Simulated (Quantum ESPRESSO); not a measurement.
**Input and output of a self-consistent single point for KF (Fm-3m, 2 atoms in the cell) (Quantum ESPRESSO)**

Method: PBE, PseudoDojo standard norm-conserving (PBE) pseudopotentials (plane waves; Quantum ESPRESSO 7.5).

Input as run:

```fortran
&CONTROL
    calculation = 'scf',
    prefix = 'run',
    outdir = './tmp',
    pseudo_dir = './',
    tprnfor = .true.,
    tstress = .true.,
/
&SYSTEM
    ibrav = 0,
    nat = 2,
    ntyp = 2,
    ecutwfc = 85,
    occupations = 'smearing',
    smearing = 'fd',
    degauss = 0.0036749,
/
&ELECTRONS
    conv_thr = 1e-8,
/
ATOMIC_SPECIES
K     39.0983  K.upf
F     18.9984  F.upf
CELL_PARAMETERS {angstrom}
   0.00000000     2.68837500     2.68837500
   2.68837500     0.00000000     2.68837500
   2.68837500     2.68837500     0.00000000
ATOMIC_POSITIONS {crystal}
K     0.00000000    0.00000000    0.00000000
F     0.50000000    0.50000000    0.50000000
K_POINTS {automatic}
8 8 8  0 0 0
```

Output (repeated stretches shortened):

```
     Message from routine setup:
     using ibrav=0 with symmetry is DISCOURAGED, use correct ibrav instead
     G-vector sticks info
     --------------------
     sticks:   dense  smooth     PW     G-vecs:    dense   smooth      PW
     Sum        1213    1213    361                27725    27725    4477

     bravais-lattice index     =            0
     lattice parameter (alat)  =       7.1846  a.u.
     unit-cell volume          =     262.2383 (a.u.)^3
     number of atoms/cell      =            2
     number of atomic types    =            2
     number of electrons       =        16.00
     number of Kohn-Sham states=           12
     kinetic-energy cutoff     =      85.0000  Ry
     charge density cutoff     =     340.0000  Ry
     scf convergence threshold =      1.0E-08
     mixing beta               =       0.7000
     number of iterations used =            8  plain     mixing
     Exchange-correlation= PBE
                           (   1   4   3   4   0   0   0)

     crystal axes: (cart. coord. in units of alat)
               a(1) = (   0.000000   0.707107   0.707107 )
               a(2) = (   0.707107   0.000000   0.707107 )
               a(3) = (   0.707107   0.707107   0.000000 )

     reciprocal axes: (cart. coord. in units 2 pi/alat)
               b(1) = ( -0.707107  0.707107  0.707107 )
               b(2) = (  0.707107 -0.707107  0.707107 )
               b(3) = (  0.707107  0.707107 -0.707107 )

     ./K.upf
     Pseudo is Norm-conserving + core correction, Zval =  9.0
     Using radial grid of 2222 points,  6 beta functions with:

     ./F.upf
     Pseudo is Norm-conserving + core correction, Zval =  7.0
     Using radial grid of  832 points,  5 beta functions with:

     atomic species   valence    mass     pseudopotential
     K                 9.00    39.09830     K ( 1.00)
     F                 7.00    18.99840     F ( 1.00)

     48 Sym. Ops., with inversion, found

   Cartesian axes

     site n.     atom                  positions (alat units)
         1        K      tau(   1) = (   0.0000000   0.0000000   0.0000000  )
         2        F      tau(   2) = (   0.7071068   0.7071068   0.7071068  )

     number of k points=    29  Fermi-Dirac smearing, width (Ry)=  0.0037
                       cart. coord. in units 2pi/alat
        k(    1) = (   0.0000000   0.0000000   0.0000000), wk =   0.0039062
        k(    2) = (   0.0883883   0.0883883  -0.0883883), wk =   0.0312500
        k(    3) = (   0.1767767   0.1767767  -0.1767767), wk =   0.0312500
   [... 26 lines left out ...]

     Dense  grid:    27725 G-vectors     FFT dimensions: (  45,  45,  45)

     Initial potential from superposition of free atoms

     starting charge      15.9808, renormalised to      16.0000

     Self-consistent Calculation

     iteration #  1     ecut=    85.00 Ry     beta= 0.70
     Davidson diagonalization with overlap
     ethr =  1.00E-02,  avg # of iterations =  6.5

     total energy              =    -109.52469291 Ry
     estimated scf accuracy    <       0.27610374 Ry

     iteration #  2     ecut=    85.00 Ry     beta= 0.70
     Davidson diagonalization with overlap
     ethr =  1.73E-03,  avg # of iterations =  2.4

     total energy              =    -109.57555348 Ry
     estimated scf accuracy    <       0.33866448 Ry

     iteration #  3     ecut=    85.00 Ry     beta= 0.70
     Davidson diagonalization with overlap
     ethr =  1.73E-03,  avg # of iterations =  2.0

     total energy              =    -109.64872323 Ry
     estimated scf accuracy    <       0.00349644 Ry

   [... 2 blocks of this kind left out ...]

     iteration #  6     ecut=    85.00 Ry     beta= 0.70
     Davidson diagonalization with overlap
     ethr =  4.51E-08,  avg # of iterations =  2.0

     total energy              =    -109.64934725 Ry
     estimated scf accuracy    <       0.00000170 Ry

     iteration #  7     ecut=    85.00 Ry     beta= 0.70
     Davidson diagonalization with overlap
     ethr =  1.06E-08,  avg # of iterations =  2.0

     End of self-consistent calculation

          k = 0.0000 0.0000 0.0000 (  3479 PWs)   bands (ev):

   -24.7583 -17.1783  -8.0213  -8.0213  -8.0213   1.4098   1.4098   1.4098
     7.5112  12.0498  12.0498  13.6533

          k = 0.0884 0.0884-0.0884 (  3488 PWs)   bands (ev):

   -24.7458 -17.1896  -8.0604  -8.0265  -8.0265   1.2750   1.3598   1.3598
     7.9354  11.8053  12.2512  12.2512

   [... 27 blocks of this kind left out ...]

     the Fermi energy is     5.1827 ev

!    total energy              =    -109.64934755 Ry
     estimated scf accuracy    <          8.2E-09 Ry
     smearing contrib. (-TS)   =       0.00000000 Ry
     internal energy E=F+TS    =    -109.64934755 Ry

     The total energy is F=E-TS. E is the sum of the following terms:
     one-electron contribution =     -42.06115470 Ry
     hartree contribution      =      28.59325822 Ry
     xc contribution           =     -24.00662873 Ry
     ewald contribution        =     -72.17482236 Ry

     convergence has been achieved in   7 iterations

     Forces acting on atoms (cartesian axes, Ry/au):

     atom    1 type  1   force =     0.00000000    0.00000000    0.00000000
     atom    2 type  2   force =     0.00000000    0.00000000    0.00000000

     Total force =     0.000000     Total SCF correction =     0.000000

          total   stress  (Ry/bohr**3)                   (kbar)     P=        6.57
   0.00004469  -0.00000000  -0.00000000            6.57       -0.00       -0.00
  -0.00000000   0.00004469  -0.00000000           -0.00        6.57       -0.00
  -0.00000000  -0.00000000   0.00004469           -0.00       -0.00        6.57

   JOB DONE.
```

The run converged in 7 iterations.

The starting cell has typed, rounded lattice constants, without a prior relaxation at this level. Its lattice was rescaled by up to half a per cent.
